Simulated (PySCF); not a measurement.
Precursor series Cd OCH3-Br. Gas-phase values, no solvent. One relaxed conformer stands for each flexible species; it need not be the lowest.

Quantity: redistribution energy (mixed species minus the weighted end members), in kcal/mol.

Level 1: B3LYP-D3(BJ)/def2-TZVP // r2SCAN-D4/def2-SVP (PySCF)
Level 2: PBE-D3(BJ)/def2-TZVP // r2SCAN-D4/def2-SVP (PySCF)
Level 3: B3LYP/6-31G* (LANL2DZ on Cd) // r2SCAN-D4/def2-SVP (PySCF)
Level 4: BP86/6-31G* (LANL2DZ on Cd) // r2SCAN-D4/def2-SVP (PySCF)

```csv
species,level 1,level 2,level 3,level 4
1 of 2 OCH3 replaced by Br: [Cd(OCH3)(Br)],0.00,-0.03,-0.42,-0.52
```
